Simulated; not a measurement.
## Energy per area of a face: (100) film, 9 layers, bare

The numbers are results of PBE (plane waves to 420 eV, PAW), not measurements.

Against the bulk crystal on the same in-plane k-mesh (and the ending's molecule); atoms relaxed in the symmetry of the start, in-plane lattice held, smallest surface cell. Spin was allowed only where a name says so.

Spin-orbit coupling is left out.

```json
[
 {"material": "LiF (rock salt)", "energy per area (J/m²)": "0.30"},
 {"material": "MgO (rock salt)", "energy per area (J/m²)": "___"},
 {"material": "SrO (rock salt)", "energy per area (J/m²)": "0.51"},
 {"material": "LiH (rock salt)", "energy per area (J/m²)": "0.32"},
 {"material": "NaF (rock salt)", "energy per area (J/m²)": "0.27"},
 {"material": "KCl (rock salt)", "energy per area (J/m²)": "0.12"},
 {"material": "NaCl (rock salt)", "energy per area (J/m²)": "0.15"},
 {"material": "LiCl (rock salt)", "energy per area (J/m²)": "___"},
 {"material": "CaO (rock salt)", "energy per area (J/m²)": "0.64"}
]
```

Q: What belongs in the gaps?

A: 
- MgO (rock salt), energy per area (J/m²): 0.88
- LiCl (rock salt), energy per area (J/m²): 0.12
